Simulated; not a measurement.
# Several settings converged on CoGa (P4mm, 2 atoms in the cell)

```
CoGa
1.0
    2.88864     0.00000     0.00000
    0.00000     2.88864     0.00000
    0.00000     0.00000     2.88864
Ga Co
1 1
Direct
  0.50000   0.50000   0.51731
  0.00000   0.00000   0.00000
```

Base method: PBE (plane waves, PAW).

Base settings: basis.ecutwfc = 30.9 Ry; kpoints.mp_grid.grid = 11 11 11; hamiltonian.xc = pbe; hamiltonian.pseudopotentials = {kind: paw} (the program's default PAW files); scf.occupations.method = gaussian; scf.occupations.width = 0.0073 Ry.

The count of work is k-points × plane waves × bands × iterations; it is no time. Core times come from one kind of shared machine, to one figure; runs under 30 s give none.

**The cutoff for other potential files**

Level: DFT, PBE, plane waves, harder PAW files (source: dft).

In this ladder: hamiltonian.pseudopotentials = {kind: paw, source: dft}.

The second cell is the first with its lattice scaled by 0.98.

The mesh stays at the base's, so the ladder's end is converged at best in this setting alone.

The first pressure column holds the program's estimate of the finite-basis (Pulay) stress, which hides part of the cutoff error; the other is without it.

Only quantities that move along the ladder and can be compared are tabulated.

| basis.ecutwfc | free energy less the last step's (meV/atom) | energy of the compressed cell less the first (meV/atom) | pressure (GPa) | pressure without the Pulay estimate (GPa) | largest difference of a force vector from the last step's (eV/Å) | count of work / last | core time / last (rough) |
|---|---|---|---|---|---|---|---|
| 33.8 Ry | 22277.26 | 118.09 | -0.28 | -1677.41 | 0.008 | 0.10 | – |
| 41.2 Ry | 3423.80 | 38.54 | 0.55 | -321.80 | 0.006 | 0.13 | – |
| 52.6 Ry | 161.31 | 19.79 | -1.16 | -22.75 | 0.000 | 0.18 | – |
| 63.6 Ry | 4.66 | 20.43 | -1.05 | -1.99 | 0.000 | 0.24 | – |
| 75 Ry | 0.39 | 20.47 | -1.04 | -1.05 | 0.000 | 0.31 | – |
| 90 Ry | 0.23 | 20.47 | -1.04 | -1.05 | 0.000 | 0.40 | 0.5 |
| 112.5 Ry | 0.11 | 20.47 | -1.04 | -1.04 | 0.000 | 0.56 | 0.6 |
| 149.9 Ry | 0.00 | 20.47 | -1.04 | -1.04 | 0.000 | 1.0 | 1 |

Coarsest basis.ecutwfc that holds the pressure within 0.5 GPa of the last step, with all finer ones: 52.6 Ry, at 0.18 of the last step's count of work; the step before is off by 1.6 GPa.

Coarsest basis.ecutwfc that holds the free energy within 1 meV/atom of the last step, with all finer ones: 75 Ry, at 0.31 of the last step's count of work; the step before is off by 4.7 meV/atom.

Coarsest basis.ecutwfc that holds the forces within 0.005 eV/Å of the last step, with all finer ones: 52.6 Ry, at 0.18 of the last step's count of work; the step before is off by 0.006 eV/Å.

The energy difference between the two cells stays within 1 meV/atom of the last step's from 52.6 Ry on, the total only from 75 Ry on: much of the error is common to both cells and cancels.

At the lowest cutoff the pressure without the Pulay estimate lies 1680 GPa under the last step's, the usual sign of Pulay stress in an incomplete plane-wave basis.

**The density cutoff**

The second cell is the first with its lattice scaled by 0.98.

The mesh stays at the base's, so the ladder's end is converged at best in this setting alone.

Only quantities that move along the ladder and can be compared are tabulated.

| basis.ecutrho_ratio | free energy less the last step's (meV/atom) | energy of the compressed cell less the first (meV/atom) | pressure (GPa) |
|---|---|---|---|
| 2 | -12.51 | 18.64 | -0.03 |
| 3 | -0.29 | 20.23 | -1.06 |
| 4 | 0.00 | 20.19 | -1.09 |
| 5 | 0.00 | 20.19 | -1.09 |
| 6 | 0.00 | 20.19 | -1.09 |
| 8 | 0.00 | 20.19 | -1.09 |
| 10 | 0.00 | 20.19 | -1.09 |
| 12 | 0.00 | 20.19 | -1.09 |
| 16 | 0.00 | 20.19 | -1.09 |

Coarsest basis.ecutrho_ratio that holds the free energy within 1 meV/atom of the last step, with all finer ones: 3; the step before is off by 13 meV/atom.

Coarsest basis.ecutrho_ratio that holds the energy of the compressed cell less the first within 1 meV/atom of the last step, with all finer ones: 3; the step before is off by 1.6 meV/atom.

Coarsest basis.ecutrho_ratio that holds the pressure within 0.1 GPa of the last step, with all finer ones: 3; the step before is off by 1.1 GPa.

**The relaxed cell against the cutoff**

On CoGa (Pm-3m, 2 atoms in the cell): atoms on their sites.

In this ladder: relax = cell and atoms.

The mesh stays at the base's, so the ladder's end is converged at best in this setting alone.

Only quantities that move along the ladder and can be compared are tabulated.

| basis.ecutwfc | relaxed volume (Å³/atom) | relaxation steps |
|---|---|---|
| 21.7 Ry | 12.238 | 20 |
| 26.1 Ry | 11.978 | 6 |
| 30.9 Ry | 11.962 | 4 |
| 37.1 Ry | 11.962 | 4 |
| 46.3 Ry | 11.961 | 4 |
| 61.7 Ry | 11.960 | 4 |

Coarsest basis.ecutwfc that holds the relaxed volume within 0.012 Å³/atom of the last step, with all finer ones: 30.9 Ry; the step before is off by 0.017 Å³/atom.

At the lowest cutoff the cell relaxes to a volume 2.3 % larger than at the highest. The program relaxes on a stress corrected for the finite basis.

On the base run: the starting cell has typed, rounded lattice constants, without a prior relaxation at this level. Its lattice was rescaled by up to half a per cent. One atom was moved a little off its site on purpose. Spin polarisation is off.

Left out of this page: 2 runs of the series failed or unconverged.

Keys are those of the program.
